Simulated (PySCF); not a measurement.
Gas-phase reaction: 3 CH₃Cl + 3 C₂H₃Cl → 6 CH₂Cl + C₃H₆ (cyclic)

Energies from PySCF, thermal terms from the rigid-rotor harmonic-oscillator model, ideal gas at 1 bar. † marks an energy on the PBE0/def2-TZVP geometry and frequencies; other levels use their own. CCSD(T) freezes the core. Open shells (unrestricted): CH₂Cl (multiplicity 2); the rest are closed-shell singlets. CH₂Cl: computed as isolated molecules; such fragments, hydroxides, amides, oligomers or adducts are transient or little studied in the gas. CCSD(T) isn't extrapolated to the basis-set limit.

| level | ΔH°(298 K), kJ |
|---|---|
| CCSD(T)/def2-SVP† | 899 |
| M06-2X/def2-TZVP† | ___ |
| PBE0/def2-QZVP† | ___ |
| PBE0/def2-TZVP | 834 |
| ωB97M-V/def2-TZVP† | 908 |

Q: Fill in the missing entries.

A: 
- M06-2X/def2-TZVP†, ΔH°(298 K), kJ: 913
- PBE0/def2-QZVP†, ΔH°(298 K), kJ: 833
